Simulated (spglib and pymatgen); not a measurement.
A powder of Dy$_{3}$AlCoS$_{7}$ is hexagonal.

Simulated powder pattern, Cu Kα, λ = 1.54184 Å (kinematic, ideal powder, no thermal factors, no anomalous dispersion; the 18 strongest lines at most, above 1 %, up to 2θ = 90°):

| 2θ (°) | I/Imax (%) |
|---|---|
| 10.69 | 13 |
| 17.96 | 45 |
| 23.57 | 23 |
| 25.95 | 100 |
| 28.55 | 32 |
| 29.01 | 16 |
| 34.67 | 16 |
| 35.67 | 30 |
| 36.38 | 33 |
| 37.67 | 32 |
| 39.26 | 14 |
| 41.15 | 37 |
| 42.02 | 30 |
| 48.23 | 12 |
| 49.59 | 26 |
| 50.31 | 14 |
| 52.85 | 22 |
| 70.36 | 12 |

Question: Index the lines and give the lattice centring and cell parameters.

Answer: Centring P, a = 9.5528 Å, b = 9.5528 Å, c = 6.1568 Å, α = 90.00°, β = 90.00°, γ = 120.00°. Lines: 10.69° (1 0 -1 0), 17.96° (1 0 -1 1), 23.57° (1 1 -2 1), 25.95° (2 0 -2 1), 28.55° (2 1 -3 0)+(1 2 -3 0), 29.01° (0002), 34.67° (1 1 -2 2), 35.67° (3 0 -3 1), 36.38° (2 0 -2 2), 37.67° (2 2 -4 0), 39.26° (3 1 -4 0)+(1 3 -4 0), 41.15° (2 1 -3 2)+(1 2 -3 2), 42.02° (1 3 -4 1)+(3 1 -4 1), 48.23° (2 2 -4 2), 49.59° (2 0 -2 3), 50.31° (2 3 -5 1)+(3 2 -5 1), 52.85° (4 1 -5 1)+(1 4 -5 1), 70.36° (1 5 -6 2)+(5 1 -6 2). The structure behind the pattern has space group P6₃ (No. 173); the lines alone need not fix it.

Structure: Materials Project mp-1191595, relaxed with DFT. Worked out with spglib and pymatgen to 0.01 Å.
